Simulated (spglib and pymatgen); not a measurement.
Space group Imma (No. 74); a = 5.387 Å, b = 5.454 Å, c = 7.666 Å, α = β = γ = 90.00°

```tsv
atom	site	symmetry	x	y	z
Ce	4e	mm2	0.0000	0.7500	0.1269
Rh	4b	2/m..	0.0000	0.0000	0.5000
Pt	4c	.2/m.	0.2500	0.2500	0.2500
```

All Pt atoms are moved by 0.15 Å along [111], the rest is kept.

**Question.** What space group results, and how do the sites split?

**Answer.** Triclinic, point group 1 (order 1, from 8), Pearson symbol aP6. (No energy is implied.) Sites in one of the equivalent settings:

Space group P1 (No. 1); a = 5.387 Å, b = 5.420 Å, c = 5.420 Å, α = 60.41°, β = 60.21°, γ = 60.21°

```json
[
 {"atom": "Ce", "site": "1a", "symmetry": "1", "x": "0.1269", "y": "0.1231", "z": "0.6231"},
 {"atom": "Ce", "site": "1a", "symmetry": "1", "x": "0.8731", "y": "0.8769", "z": "0.3769"},
 {"atom": "Rh", "site": "1a", "symmetry": "1", "x": "0.5000", "y": "0.5000", "z": "0.5000"},
 {"atom": "Rh", "site": "1a", "symmetry": "1", "x": "0.5000", "y": "0.0000", "z": "0.0000"},
 {"atom": "Pt", "site": "1a", "symmetry": "1", "x": "0.0000", "y": "0.5277", "z": "0.0000"},
 {"atom": "Pt", "site": "1a", "symmetry": "1", "x": "0.5000", "y": "0.5277", "z": "0.0000"}
]
```

The structure is the DFT-relaxed one (GGA, GGA+U or r2SCAN) of Materials Project entry mp-1226551. (spglib and pymatgen; tolerance 0.01 Å.)
